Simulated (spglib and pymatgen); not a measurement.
Space group Imma (No. 74); a = 7.431 Å, b = 7.455 Å, c = 10.544 Å, α = β = γ = 90.00°

```csv
atom,site,symmetry,x,y,z
Cs,4e,mm2,0.0000,0.7500,0.1257
Ta,4b,2/m..,0.0000,0.0000,0.5000
W,4c,.2/m.,0.2500,0.2500,0.2500
O,4e,mm2,0.0000,0.2500,0.1911
O,4e,mm2,0.0000,0.2500,0.5629
O,16j,1,0.3112,0.0672,0.1270
```

Task: With the formal charges Cs +1, Ta +5, W +6, O -2, give the electrostatic site potentials and the Ewald energy per formula unit.

Result: Ewald energy -472.80 eV per CsTaWO6 (-45619 kJ/mol). Potentials: Cs (4e) -11.39 V, Ta (4b) -51.45 V, W (4c) -58.88 V, O (4e at 0.000, 0.250, 0.191) 29.12 V, O (4e at 0.000, 0.250, 0.563) 24.71 V, O (16j) 27.01 V (zero of potential: the cell average). This is the point-charge term alone, without repulsion, polarisation or covalency.

The structure is the DFT-relaxed one (GGA, GGA+U or r2SCAN) of Materials Project entry mp-1225854. (spglib and pymatgen; tolerance 0.01 Å.)
